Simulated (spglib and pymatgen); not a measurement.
# La12InCo6: a form to analyse

```cif
data_Co12In2La24
_chemical_formula_sum 'La24 In2 Co12'
_space_group_name_H-M_alt 'Im-3'
_space_group_IT_number 204
_space_group_name_Hall '-I 2 2 3'
_cell_length_a 10.15801
_cell_length_b 10.15801
_cell_length_c 10.15801
_cell_angle_alpha 90.000
_cell_angle_beta 90.000
_cell_angle_gamma 90.000
loop_
_atom_site_label
_atom_site_type_symbol
_atom_site_symmetry_multiplicity
_atom_site_Wyckoff_symbol
_atom_site_fract_x
_atom_site_fract_y
_atom_site_fract_z
_atom_site_occupancy
La1 La 24 g 0.00000 0.31002 0.18856 1
In1 In 2 a 0.00000 0.00000 0.00000 1
Co1 Co 12 e 0.00000 0.11714 0.50000 1
```

Q: Compute the powder pattern for Cu Kα radiation (λ = 1.54184 Å).

A: Simulated powder pattern, Cu Kα, λ = 1.54184 Å (kinematic, ideal powder, no thermal factors, no anomalous dispersion; the 30 strongest lines at most, above 1 %, up to 2θ = 90°):

| 2θ (°) | d (Å) | I/Imax (%) | hkl |
|---|---|---|---|
| 12.32 | 7.183 | 3.3 | (110) |
| 17.46 | 5.079 | 2.5 | (200) |
| 24.79 | 3.591 | 5.0 | (220) |
| 27.77 | 3.212 | 44 | (301)+(310) |
| 30.48 | 2.932 | 39 | (222) |
| 32.99 | 2.715 | 100 | (312)+(321) |
| 35.34 | 2.540 | 14 | (400) |
| 37.57 | 2.394 | 9.0 | (330)+(411) |
| 39.68 | 2.271 | 3.6 | (420)+(402) |
| 41.71 | 2.166 | 5.4 | (332) |
| 43.65 | 2.073 | 3.1 | (422) |
| 45.53 | 1.992 | 26 | (431)+(501) |
| 52.53 | 1.742 | 33 | (530)+(503) |
| 54.18 | 1.693 | 14 | (600)+(442) |
| 55.79 | 1.648 | 33 | (523)+(532) |
| 58.92 | 1.567 | 1.6 | (514)+(541) |
| 61.96 | 1.498 | 6.1 | (613)+(631) |
| 64.91 | 1.437 | 17 | (534)+(543) |
| 66.36 | 1.409 | 2.8 | (640)+(604) |
| 67.79 | 1.382 | 6.4 | (712)+(552) |
| 69.21 | 1.357 | 1.7 | (642)+(624) |
| 73.39 | 1.290 | 4.8 | (615)+(732) |
| 76.13 | 1.250 | 2.2 | (714)+(741) |
| 78.83 | 1.214 | 13 | (653)+(635) |
| 80.18 | 1.197 | 17 | (822)+(660) |
| 81.51 | 1.181 | 17 | (831)+(705) |
| 84.18 | 1.150 | 3.6 | (752)+(725) |
| 86.82 | 1.122 | 2.1 | (833)+(901) |
| 88.15 | 1.108 | 2.6 | (842)+(824) |
| 89.47 | 1.095 | 3.2 | (761)+(912) |

Structure: Materials Project mp-1212111, relaxed with DFT. Worked out with spglib and pymatgen to 0.01 Å.
